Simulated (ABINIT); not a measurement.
ABINIT 10.0.3, DFT, PBE, plane waves, JTH v2.0 PBE PAW: CsCl, supercell, atoms displaced (from the phase in space group 225, mp-573697), 2 atoms. Basis and mesh were picked for this test and aren't claimed converged.

```json
{
 "cell": "4.96, 4.96, 4.96 Å; 60, 60, 60°",
 "distance_to_the_nearest_atom": "3.47 to 3.47 Å",
 "task": "scf",
 "ecut": "20 Ha",
 "pawecutdg": "40 Ha",
 "nband": "16",
 "k mesh (ngkpt)": "4×4×4",
 "shiftk": "0×0×0",
 "nstep": "100",
 "tolvrs": "1e-09",
 "occopt": "1",
 "prtwf": "0",
 "prtden": "0",
 "paral_kgb": "1",
 "ranks over k-points and spins (np_spkpt)": "2",
 "ranks over bands (npband)": "1",
 "ranks over FFT planes (npfft)": "1",
 "bands a rank in one block (bandpp)": "16",
 "wfoptalg": "114",
 "nline": "4 (default)",
 "kptopt": "1 (default)",
 "k-points after symmetry": "36",
 "bands": "16",
 "symmetry_operations": "1"
}
```

Settings of this run: diemac = 12, diemix = 0.2, iprcel = 0, npulayit = 7, iscf = 17, dielng = 1.07748; 2 ranks.

| iteration | deltaE (Ha) | residm | nres2 |
|---|---|---|---|
| 1 | -3.574E+01 | 3.488E-04 | 2.233E+00 |
| 2 | 7.815E-03 | 1.588E-05 | 1.210E+00 |
| 3 | 8.337E-03 | 1.032E-05 | 3.019E-01 |
| 4 | 5.179E-04 | 1.361E-04 | 4.432E-02 |
| 5 | -6.844E-04 | 1.035E-04 | 8.050E-02 |
| 6 | 4.556E-04 | 4.915E-06 | 6.492E-04 |
| 7 | -8.412E-06 | 1.121E-04 | 5.856E-04 |
| 8 | 8.572E-07 | 3.242E-05 | 3.241E-05 |
| 9 | -5.409E-07 | 5.199E-05 | 4.925E-06 |
| 10 | -4.286E-07 | 5.046E-07 | 2.851E-06 |
| 11 | -2.291E-07 | 9.423E-07 | 1.416E-06 |
| 12 | -1.437E-07 | 1.062E-07 | 9.105E-07 |
| 13 | -8.841E-08 | 3.741E-07 | 5.749E-07 |
| 14 | -5.971E-08 | 9.934E-08 | 3.702E-07 |
| 15 | -3.670E-08 | 1.749E-07 | 2.383E-07 |
| 16 | -2.402E-08 | 4.599E-08 | 1.545E-07 |
| 17 | -1.584E-08 | 8.603E-08 | 1.005E-07 |
| 18 | -1.119E-08 | 1.031E-07 | 6.380E-08 |
| 19 | -6.502E-09 | 1.066E-07 | 4.153E-08 |
| 20 | -4.045E-09 | 8.279E-08 | 2.730E-08 |
| 21 | -2.687E-09 | 2.847E-07 | 1.644E-08 |
| 22 | -1.627E-09 | 4.180E-08 | 1.057E-08 |
| 23 | -1.031E-09 | 2.453E-07 | 6.726E-09 |
| 24 | -6.717E-10 | 2.464E-08 | 4.336E-09 |
| 25 | -4.313E-10 | 1.871E-07 | 2.787E-09 |
| 26 | -2.661E-10 | 6.126E-08 | 1.781E-09 |
| 27 | -1.755E-10 | 6.815E-08 | 1.150E-09 |
| 28 | -1.145E-10 | 7.693E-08 | 7.280E-10 |

It converged after 28 SCF iterations.

Q: The cycle is slow. Which setting should be changed?

A: Several could match; the one computed here: diemix = 0.7 (default) (9 SCF iterations) or diemix = 1 (9 SCF iterations), all else kept. The other changes of this size gave: diemix = 0.4 (13). The first change moves the result by: energy under 0.001 meV/atom, forces (largest component) under 0.001 meV/Å, pressure under 0.001 GPa. Counts are of single runs.
